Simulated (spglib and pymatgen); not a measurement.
```yaml
crystal:
  lattice:
    - [6.12554, -2.79723, 0.00000]
    - [6.12554, 2.79723, 0.00000]
    - [-2.28993, 0.00000, 7.06506]
  atoms:
    - { symbol: Er, position: [0.69730, 0.69730, 0.85930] }
    - { symbol: Er, position: [0.30270, 0.30270, 0.14070] }
    - { symbol: Er, position: [0.68560, 0.68560, 0.32290] }
    - { symbol: Er, position: [0.31440, 0.31440, 0.67710] }
    - { symbol: Er, position: [0.00000, 0.00000, 0.00000] }
    - { symbol: Re, position: [0.21400, 0.78600, 0.50000] }
    - { symbol: Re, position: [0.78600, 0.21400, 0.50000] }
    - { symbol: O, position: [0.00190, 0.00190, 0.29170] }
    - { symbol: O, position: [0.99810, 0.99810, 0.70830] }
    - { symbol: O, position: [0.08750, 0.57930, 0.41400] }
    - { symbol: O, position: [0.91250, 0.42070, 0.58600] }
    - { symbol: O, position: [0.42070, 0.91250, 0.58600] }
    - { symbol: O, position: [0.57930, 0.08750, 0.41400] }
    - { symbol: O, position: [0.49910, 0.49910, 0.31990] }
    - { symbol: O, position: [0.50090, 0.50090, 0.68010] }
    - { symbol: O, position: [0.90170, 0.40590, 0.07270] }
    - { symbol: O, position: [0.09830, 0.59410, 0.92730] }
    - { symbol: O, position: [0.59410, 0.09830, 0.92730] }
    - { symbol: O, position: [0.40590, 0.90170, 0.07270] }
```

Problem. Give the reciprocal lattice vectors (with 2π) and the volume of the Brillouin zone.

Solution. rows in 1/Å:
```
 0.5129  -1.1231   0.1662
 0.5129   1.1231   0.1662
 0.0000   0.0000   0.8893
```

Zone volume 1.025 Å⁻³.

Problem. Reduce the Γ-centred 9×9×6 Monkhorst–Pack mesh by symmetry and time reversal: how many points are left?

Solution. 140 of 486.

Coordinates from mp-1213202 of the Materials Project (computed, not measured). (spglib and pymatgen; tolerance 0.01 Å.)
